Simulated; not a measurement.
Unnamed-code run on TiO₂ (Cmm2, 6 atoms in the cell): self-consistent single point.

Computed with PBE, norm-conserving files (source: dft) (plane waves; the unnamed code).

```
TiO2
1.0
    4.57623     0.00000     0.00000
    0.00000     4.57623     0.00000
    0.00000     0.00000     2.95112
Ti O
2 4
Direct
  0.00000   0.00000   0.01694
  0.50000   0.50000   0.50000
  0.30500   0.30500   0.00000
  0.80500   0.19500   0.50000
  0.19500   0.80500   0.50000
  0.69500   0.69500   0.00000
```

Reference input (self-consistent single point, DFT, PBE, plane waves, default PAW files): basis.ecutwfc = 30.9 Ry; kpoints.mp_grid.grid = 5 5 7; hamiltonian.xc = pbe; hamiltonian.pseudopotentials = {kind: paw} (the program's default PAW files); scf.occupations.method = fermi_dirac; scf.occupations.width = 0.0037 Ry. This run's input differs from it in these lines:

Input for the unnamed code:
```diff
@@ -13,3 +13,3 @@
 basis:
-  ecutwfc: 30.9 Ry
+  ecutwfc: 182.3 Ry
 kpoints:
@@ -18,3 +18,3 @@
   xc: pbe
-  pseudopotentials: { kind: paw }
+  pseudopotentials: { kind: nc, source: dft }
 scf:
```

The program printed (abridged):

```
SCF iter   1: F=—  HF=-5102.413485 eV  |F-HF|=—  |Δ(HF+E_count)|=         —  Δρ=7.17e-2  dr2=2.83e0  ethr=3.10e-3  ⟨swp⟩=6.8  Hψ=5040  notcnv=0
all-band conjugate gradients solve this SCF's bands
preconditioner: auto → Resta (q_TF=auto, 2.616 Å⁻¹)
SCF iter   2: F=—  HF=-5101.948354 eV  |F-HF|=—  |Δ(HF+E_count)|=   4.65e-1  Δρ=4.44e-2  dr2=8.96e-1  ethr=3.10e-3  ⟨swp⟩=3.0  Hψ=2194  notcnv=0  defer=40
   [... lines left out ...]
SCF iter   7: F=—  HF=-5101.841237 eV  |F-HF|=—  |Δ(HF+E_count)|=   3.64e-7  Δρ=3.83e-4  dr2=8.45e-5  ethr=6.68e-7  ⟨swp⟩=2.7  Hψ=1773  notcnv=0  defer=37
SCF iter   8: F=—  HF=-5101.840994 eV  |F-HF|=—  |Δ(HF+E_count)|=   2.42e-4  Δρ=1.11e-4  dr2=5.04e-6  ethr=1.76e-7  ⟨swp⟩=2.5  Hψ=1809  notcnv=0  defer=37
SCF iter   9: F=—  HF=-5101.840999 eV  |F-HF|=—  |Δ(HF+E_count)|=   4.13e-6  Δρ=6.57e-5  dr2=2.05e-6  ethr=1.05e-8  ⟨swp⟩=2.6  Hψ=1965  notcnv=0  defer=36
SCF iter  10: F=-5101.840999 eV  HF=-5101.840999 eV  |F-HF|=4.01e-8  |Δ(HF+E_count)|=   1.88e-7  Δρ=1.25e-5  dr2=4.47e-8  ethr=2.08e-10  ⟨swp⟩=13.0  Hψ=6445  notcnv=0
SCF 1 converged in 10 iterations: F = -5101.840999 eV  dr2 = 4.47e-8
Free energy (F): -5101.840999 eV
Internal energy: -5101.840999 eV  (E = F + TS)
E sigma→0 (E₀):  -5101.840999 eV
Fermi energy:    10.194239 eV
--- Forces (eV/Å), atoms counted from 1 ---
  atom   1  Ti    -0.00000000     0.00000000    -0.07592202
  atom   2  Ti     0.00000000     0.00000000     0.01698390
  atom   3  O     -0.10052258    -0.10052258    -0.00905962
  atom   4  O     -0.12580951     0.12580951     0.03852989
  atom   5  O      0.12580951    -0.12580951     0.03852989
  atom   6  O      0.10052258     0.10052258    -0.00905962
--- Stress (GPa, compression-positive) ---
        7.860830      -0.182142      -0.000000
       -0.182142       7.860830      -0.000000
       -0.000000      -0.000000       7.404284
  P = ⅓ Tr σ = 7.7086 GPa (77.086 kbar)
  The stress holds the Pulay correction. Without it, at fixed plane waves, as pw.x and ABINIT print it: P = 7.7001 GPa
```

The run converged in 10 iterations. Against the reference run the pressure goes from 7.85 to 7.71 GPa, the largest force hardly changes (0.185 to 0.182 eV/Å) and the gap on the mesh stays at 1.951 eV.

The starting cell has typed, rounded lattice constants, without a prior relaxation at this level. Its lattice was rescaled by up to half a per cent. One atom was moved a little off its site on purpose. The unnamed code's pressure includes its estimate of the finite-basis (Pulay) stress.

Cost on one core of a shared machine: roughly 2 min.
